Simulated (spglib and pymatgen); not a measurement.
**CuH$_{4}$Pb$_{2}$(ClO$_{2}$)$_{2}$: one structure**

CuH4Pb2(ClO2)2: tetragonal, a = 5.9663 Å, b = 5.9663 Å, c = 5.5625 Å, α = 90.00°, β = 90.00°, γ = 90.00°.

Problem. Compute d for (100) and (0 -1 1) and their interplanar angle.

Solution. d(100) = 5.966 Å, d(0 -1 1) = 4.069 Å, angle between normals 90.0°; both lie in the zone [0 -1 -1].

Problem. Give the spacings of the planes (3 3 -1) and (2 1 -1) and the angle between them.

Solution. d(3 3 -1) = 1.363 Å, d(2 1 -1) = 2.406 Å, angle between normals 20.7°; both lie in the zone [-2 1 -3].

Problem. Compute d for (-2 3 0) and (2 -2 1) and their interplanar angle.

Solution. d(-2 3 0) = 1.655 Å, d(2 -2 1) = 1.972 Å, angle between normals 156.5°; both lie in the zone [3 2 -2].

Coordinates from mp-643378 of the Materials Project (computed, not measured). Analysis: spglib and pymatgen, 0.01 Å.
